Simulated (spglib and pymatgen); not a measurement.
## Sn3F8 in P2₁/c

Space group P2₁/c (No. 14); a = 5.148 Å, b = 5.314 Å, c = 13.439 Å, α = γ = 90.00°, β = 112.37°

| atom | site | symmetry | x | y | z |
|---|---|---|---|---|---|
| Sn | 4e | 1 | 0.6879 | 0.4505 | 0.1675 |
| Sn | 2a | -1 | 0.0000 | 0.0000 | 0.0000 |
| F | 4e | 1 | 0.0860 | 0.6119 | 0.2534 |
| F | 4e | 1 | 0.2655 | 0.3062 | 0.4564 |
| F | 4e | 1 | 0.3003 | 0.9614 | 0.1452 |
| F | 4e | 1 | 0.8842 | 0.3158 | 0.0531 |

Task: List all atoms of the conventional cell.

Result: 22 atoms, in fractional coordinates:

| atom | x | y | z |
|---|---|---|---|
| Sn | 0.3121 | 0.5495 | 0.8325 |
| Sn | 0.3121 | 0.9505 | 0.3325 |
| Sn | 0.6879 | 0.0495 | 0.6675 |
| Sn | 0.6879 | 0.4505 | 0.1675 |
| Sn | 0.0000 | 0.0000 | 0.0000 |
| Sn | 0.0000 | 0.5000 | 0.5000 |
| F | 0.0860 | 0.6119 | 0.2534 |
| F | 0.0860 | 0.8881 | 0.7534 |
| F | 0.9140 | 0.1119 | 0.2466 |
| F | 0.9140 | 0.3881 | 0.7466 |
| F | 0.2655 | 0.1938 | 0.9564 |
| F | 0.2655 | 0.3062 | 0.4564 |
| F | 0.7345 | 0.6938 | 0.5436 |
| F | 0.7345 | 0.8062 | 0.0436 |
| F | 0.3003 | 0.5386 | 0.6452 |
| F | 0.3003 | 0.9614 | 0.1452 |
| F | 0.6997 | 0.0386 | 0.8548 |
| F | 0.6997 | 0.4614 | 0.3548 |
| F | 0.1158 | 0.6842 | 0.9469 |
| F | 0.1158 | 0.8158 | 0.4469 |
| F | 0.8842 | 0.1842 | 0.5531 |
| F | 0.8842 | 0.3158 | 0.0531 |

Structure: Materials Project mp-1443, relaxed with DFT. Analysis: spglib and pymatgen, 0.01 Å.
